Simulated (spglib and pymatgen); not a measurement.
## Tl2Pt3: one structure

```
Tl2Pt3
1.0
    5.69237     0.00000     0.00000
   -2.84618     4.92974     0.00000
    0.00000     0.00000    14.03436
Tl Pt
8 12
Direct
  0.00000   0.00000   0.25000
  0.00000   0.00000   0.75000
  0.33333   0.66667   0.25000
  0.66667   0.33333   0.75000
  0.33333   0.66667   0.90734
  0.66667   0.33333   0.09266
  0.66667   0.33333   0.40734
  0.33333   0.66667   0.59266
  0.16612   0.33223   0.08619
  0.83388   0.66777   0.91381
  0.83388   0.16612   0.58619
  0.16612   0.83388   0.41381
  0.66777   0.83388   0.08619
  0.33223   0.16612   0.91381
  0.83388   0.66777   0.58619
  0.16612   0.33223   0.41381
  0.16612   0.83388   0.08619
  0.83388   0.16612   0.91381
  0.33223   0.16612   0.58619
  0.66777   0.83388   0.41381
```

Question: Give the reciprocal lattice vectors (with 2π) and the volume of the Brillouin zone.

Answer: rows in 1/Å:
```
1.1038  0.6373  0.0000
0.0000  1.2745  0.0000
0.0000  0.0000  0.4477
```

Zone volume 0.6298 Å⁻³.

Question: Reduce the Γ-centred 5×5×2 Monkhorst–Pack mesh by symmetry and time reversal: how many points are left?

Answer: 10 of 50.

The structure is the DFT-relaxed one (GGA, GGA+U or r2SCAN) of Materials Project entry mp-30853. Analysis: spglib and pymatgen, 0.01 Å.
